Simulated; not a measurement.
A run for the program: U-CCSD(T)/cc-pVTZ on CHF3 (SMILES FC(F)F), a point of a bond scan (R = 1.199 Å).

Input for the program:
```yaml
crystal:
  periodic: [false, false, false]
  atoms:
    - {symbol: F, position_ang: [1.11385345, -0.58534346, -0.10253967]}
    - {symbol: C, position_ang: [0.00642121, 0.02741019, 0.33826931]}
    - {symbol: F, position_ang: [-1.05857462, -0.68586080, -0.05315646]}
    - {symbol: F, position_ang: [-0.06256475, 1.24010295, -0.22812539]}
    - {symbol: H, position_ang: [0.02910838, 0.12425474, 1.53342865]}
basis:
  gaussian:
    orbitals: cc-pVTZ
correlation: {method: ccsd_t, electrons: outside_noble_gas}
scf: {omitted_lower_state_checks: [cluster_reference]}
magnetization: {spin_polarized: true, initial_magnetization: 0}
```

The head of its log:

```
WARN dft: RAYON_NUM_THREADS=1 ignored (pool sized by the plan → 1); use --threads N
Functional definition: HF
these checks for a lower state are left out or cut short: cluster_reference
integrals: 0.41 GiB planned
830 factors; integrals over basis functions are off by at most 9.3e-4 eV
mean field: 0.39 GiB planned
mean field evaluation 1: about -9164.5968 eV, gradient 2.9e1 eV
mean field evaluation 2: about -9164.6033 eV, gradient 2.9e1 eV
mean field evaluation 4: about -9167.3902 eV, gradient 2.0e0 eV
mean field evaluation 8: about -9167.4192 eV, gradient 1.7e-4 eV
mean field -9167.41923892 eV, -336.8964431304 hartree, gradient 2.3e-6 eV, S^2 0.000000; 0 other end points of the search recorded, 0 dependent functions left out
4 core orbitals not correlated
reference -9167.41923892 eV, -336.8964431304 hartree; 13, 13 occupied and 117, 117 virtual orbitals, 830 factors
```

### Question
Give the final energy of this run.

### Answer
-337.8454 hartree (reference determinant -336.8964, T1 diagnostic 0.011).
